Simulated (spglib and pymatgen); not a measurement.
```cif
data_Ce8Re12Si20
_chemical_formula_sum 'Ce8 Si20 Re12'
_space_group_name_H-M_alt 'P4/mnc'
_space_group_IT_number 128
_space_group_name_Hall '-P 4 2n'
_cell_length_a 10.99132
_cell_length_b 10.99132
_cell_length_c 5.60153
_cell_angle_alpha 90.000
_cell_angle_beta 90.000
_cell_angle_gamma 90.000
loop_
_atom_site_label
_atom_site_type_symbol
_atom_site_symmetry_multiplicity
_atom_site_Wyckoff_symbol
_atom_site_fract_x
_atom_site_fract_y
_atom_site_fract_z
_atom_site_occupancy
Ce1 Ce 8 h 0.23813 0.07563 0.00000 1
Si1 Si 8 g 0.17291 0.32709 0.25000 1
Si2 Si 4 e 0.00000 0.00000 0.25273 1
Si3 Si 8 h 0.47718 0.18414 0.00000 1
Re1 Re 8 h 0.35616 0.37514 0.00000 1
Re2 Re 4 d 0.00000 0.50000 0.25000 1
```

**Question.** How many optical modes are there at Γ, of which symmetry, and which show in IR and Raman spectra?

**Answer.** Point group 4/mmm, 40 atoms in the primitive cell, 120 modes. Γ = 8A1g + 10A2g + 9B1g + 7B2g + 13Eg + 5A1u + 7A2u + 6B1u + 4B2u + 19Eu. Acoustic: A2u + Eu. IR active: 6A2u + 18Eu. Raman active: 8A1g + 9B1g + 7B2g + 13Eg. Silent: 10A2g + 5A1u + 6B1u + 4B2u. (Labels as in phonopy's character tables, standard setting.)

Coordinates from mp-1197667 of the Materials Project (computed, not measured). Worked out with spglib and pymatgen to 0.01 Å.
